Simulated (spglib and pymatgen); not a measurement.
An unreduced description of a crystal follows.

```
K3EuV2O8
1.0
    7.46424     6.06312    10.04786
    0.19974     0.00000   -10.04786
    0.00000     6.06312     0.00000
Eu K O V
2 6 16 4
Cartesian
  7.18636   6.51070   9.53813
  7.48131   9.54226   5.18741
  3.61261   6.51070   0.40262
  2.61017   3.47914  -1.87222
  5.99542   9.54226   1.51693
  4.79300   6.51070  -3.49796
  3.59081   3.47914   4.27506
  1.40775   6.51070  -6.88710
  1.72625   1.87423  -4.36509
  6.13586   6.51070   1.58425
  0.07692   3.47914  -2.39672
  3.33928   3.47914   1.39133
  2.18717   6.51070  -1.91341
  1.03768   2.03612   0.62568
  1.72625   5.08405  -4.36509
  5.67692   4.90579  -1.00509
  6.16575   7.95372   4.05200
  6.16575   5.06768   4.05200
  7.12651   6.51070   7.07440
  3.86415   6.51070   3.28635
  5.67692   8.11561  -1.00509
  1.03768   4.92216   0.62568
  1.26730   3.47914  -6.95443
  5.01626   9.54226   6.59109
  6.07593   9.54226  -1.95461
  1.62944   3.47914   1.43051
  5.57399   6.51070   3.24717
  1.32724   6.51070  -3.41557
```

**Question.** What is the symmetry of this crystal? Give space group, standard cell and sites.

**Answer.** Monoclinic, point group 2/m, Pearson symbol mP28; the primitive cell holds 28 atoms. Sites, in one of the equivalent choices of origin:

Space group P2₁/m (No. 11); a = 7.664 Å, b = 6.063 Å, c = 10.050 Å, α = γ = 90.00°, β = 91.14°

| atom | site | symmetry | x | y | z |
|---|---|---|---|---|---|
| K | 2e | m | 0.0036 | 0.2500 | 0.6927 |
| K | 2e | m | 0.3102 | 0.2500 | 0.4182 |
| K | 2e | m | 0.8597 | 0.2500 | 0.0809 |
| Eu | 2e | m | 0.4864 | 0.7500 | 0.2165 |
| V | 2e | m | 0.3117 | 0.2500 | 0.0727 |
| V | 2e | m | 0.7403 | 0.2500 | 0.4096 |
| O | 2e | m | 0.5278 | 0.2500 | 0.0287 |
| O | 2e | m | 0.1956 | 0.2500 | 0.9232 |
| O | 4f | 1 | 0.2621 | 0.0147 | 0.1672 |
| O | 2e | m | 0.0367 | 0.7500 | 0.5943 |
| O | 2e | m | 0.6713 | 0.2500 | 0.5751 |
| O | 4f | 1 | 0.6610 | 0.0120 | 0.3295 |

Coordinates from mp-542181 of the Materials Project (computed, not measured). (spglib and pymatgen; tolerance 0.01 Å.)
